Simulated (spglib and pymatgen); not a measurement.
Space group P6₃/mmc (No. 194); a = b = 9.976 Å, c = 3.671 Å, α = β = 90.00°, γ = 120.00°

| atom | site | symmetry | x | y | z |
|---|---|---|---|---|---|
| Tm | 2d | -6m2 | 0.6667 | 0.3333 | 0.2500 |
| Br | 6h | mm2 | 0.2128 | 0.4257 | 0.2500 |

Task: Do the factor-group analysis of the Γ-point phonons.

Result: Point group 6/mmm, 8 atoms in the primitive cell, 24 modes. Γ = A1g + A2g + 2B1g + E1g + 3E2g + 2A2u + B1u + B2u + 3E1u + E2u. Acoustic: A2u + E1u. IR active: A2u + 2E1u. Raman active: A1g + E1g + 3E2g. Silent: A2g + 2B1g + B1u + B2u + E2u. (Labels as in phonopy's character tables, standard setting.)

Coordinates from mp-865301 of the Materials Project (computed, not measured). By spglib and pymatgen, symprec 0.01 Å.
